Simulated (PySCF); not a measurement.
Gas-phase reaction: CH₃Cl + 3 CH₂Cl → CCl₄ + 3 CH₃

Energies from PySCF, thermal terms from the rigid-rotor harmonic-oscillator model, ideal gas at 1 bar. † marks an energy on the PBE0/def2-TZVP geometry and frequencies; other levels use their own. 6-31G* has spherical d functions here. Open shells (unrestricted): CH₂Cl (multiplicity 2), CH₃ (multiplicity 2); the rest are closed-shell singlets. B3LYP is the form with VWN-RPA correlation. CH₂Cl: computed as isolated molecules; such fragments, hydroxides, amides, oligomers or adducts are transient or little studied in the gas. The harmonic model lacks anharmonicity and excited electronic states, which grow with temperature; levels with a mode under 35 cm⁻¹ are left out. Warning, point group unlike the PBE0 one: CH₂Cl (B3LYP/6-31G*).

```json
[
 {"level": "B3LYP/6-31G*", "ΔE electronic, kJ": "142", "ΔH°(298 K), kJ": "125", "ΔS°(298 K), J/K": "-105", "ΔG°(600 K), kJ": "185"},
 {"level": "B3LYP/def2-TZVP†", "ΔE electronic, kJ": "128", "ΔH°(298 K), kJ": "113", "ΔS°(298 K), J/K": "-80", "ΔG°(600 K), kJ": "158"},
 {"level": "HF/def2-TZVP†", "ΔE electronic, kJ": "120", "ΔH°(298 K), kJ": "104", "ΔS°(298 K), J/K": "-80", "ΔG°(600 K), kJ": "149"},
 {"level": "M06-2X/def2-TZVP†", "ΔE electronic, kJ": "109", "ΔH°(298 K), kJ": "93", "ΔS°(298 K), J/K": "-80", "ΔG°(600 K), kJ": "138"},
 {"level": "PBE/def2-SVP", "ΔE electronic, kJ": "112", "ΔH°(298 K), kJ": "96", "ΔS°(298 K), J/K": "-82", "ΔG°(600 K), kJ": "143"},
 {"level": "PBE0/def2-QZVP†", "ΔE electronic, kJ": "127", "ΔH°(298 K), kJ": "111", "ΔS°(298 K), J/K": "-80", "ΔG°(600 K), kJ": "156"},
 {"level": "PBE0/def2-TZVP", "ΔE electronic, kJ": "123", "ΔH°(298 K), kJ": "107", "ΔS°(298 K), J/K": "-80", "ΔG°(600 K), kJ": "153"},
 {"level": "ωB97M-V/def2-TZVP†", "ΔE electronic, kJ": "104", "ΔH°(298 K), kJ": "89", "ΔS°(298 K), J/K": "-80", "ΔG°(600 K), kJ": "134"}
]
```
ΔH° is lowest at ωB97M-V/def2-TZVP† and highest at B3LYP/6-31G*. No reference value is set beside these.
